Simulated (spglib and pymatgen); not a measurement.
```cif
data_La2Ni6Rh4
_chemical_formula_sum 'La2 Ni6 Rh4'
_space_group_name_H-M_alt 'Cmmm'
_space_group_IT_number 65
_space_group_name_Hall '-C 2 2'
_cell_length_a 5.31218
_cell_length_b 8.64978
_cell_length_c 3.98706
_cell_angle_alpha 90.000
_cell_angle_beta 90.000
_cell_angle_gamma 90.000
loop_
_atom_site_label
_atom_site_type_symbol
_atom_site_symmetry_multiplicity
_atom_site_Wyckoff_symbol
_atom_site_fract_x
_atom_site_fract_y
_atom_site_fract_z
_atom_site_occupancy
La1 La 2 b 0.00000 0.50000 0.00000 1
Ni1 Ni 4 i 0.00000 0.15586 0.00000 1
Ni2 Ni 2 d 0.50000 0.50000 0.50000 1
Rh1 Rh 4 f 0.25000 0.25000 0.50000 1
```

Problem. Compute the powder pattern for neutron radiation (λ = 1.5401 Å).

Solution. Simulated powder pattern, neutron, λ = 1.5401 Å (kinematic, ideal powder, no thermal factors, coherent scattering alone; the 30 strongest lines at most, above 1 %, up to 2θ = 90°):

| 2θ (°) | I/Imax (%) | hkl |
|---|---|---|
| 19.59 | 26 | (110) |
| 29.83 | 6.3 | (111) |
| 33.71 | 19 | (200) |
| 35.38 | 15 | (130) |
| 39.78 | 19 | (220) |
| 40.77 | 33 | (201) |
| 42.21 | 100 | (131) |
| 45.45 | 38 | (002) |
| 46.06 | 27 | (221) |
| 47.80 | 22 | (041) |
| 49.93 | 9.2 | (112) |
| 57.76 | 15 | (202) |
| 58.88 | 13 | (132) |
| 60.85 | 8.0 | (151) |
| 61.37 | 5.9 | (330) |
| 61.96 | 18 | (222) |
| 64.57 | 5.5 | (060) |
| 66.14 | 48 | (331) |
| 69.22 | 12 | (061) |
| 70.88 | 19 | (400) |
| 72.09 | 5.3 | (312) |
| 74.86 | 33 | (260) |
| 79.59 | 8.4 | (332) |
| 80.77 | 12 | (203) |
| 81.32 | 5.5 | (351) |
| 81.73 | 37 | (133) |
| 82.48 | 8.2 | (062) |
| 84.43 | 11 | (223) |
| 85.70 | 9.7 | (043) |
| 88.33 | 30 | (402) |

Coordinates from mp-1222896 of the Materials Project (computed, not measured). (spglib and pymatgen; tolerance 0.01 Å.)
